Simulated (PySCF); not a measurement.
Gas-phase reaction: 4 (CH3)3SiH → 4 (CH3)2SiH2 + C4H8 (cyclic)

Method: PySCF energies plus ideal-gas RRHO corrections (1 bar). † marks an energy on the PBE0/def2-TZVP geometry and frequencies; other levels use their own. All species are closed-shell singlets.

PBE/def2-TZVP† gives ΔH°(298 K) = 259 kJ.

What do PBE/def2-SVP, M06-2X/def2-TZVP†, PBE0/def2-TZVP give?

PBE/def2-SVP: 235 kJ; M06-2X/def2-TZVP†: 278 kJ; PBE0/def2-TZVP: 263 kJ. For scale, ΔH°(298 K) is 259 kJ at this level, 277 kJ at ωB97M-V/def2-TZVP†, and runs from -24 to 285 kJ over the 18 levels computed.
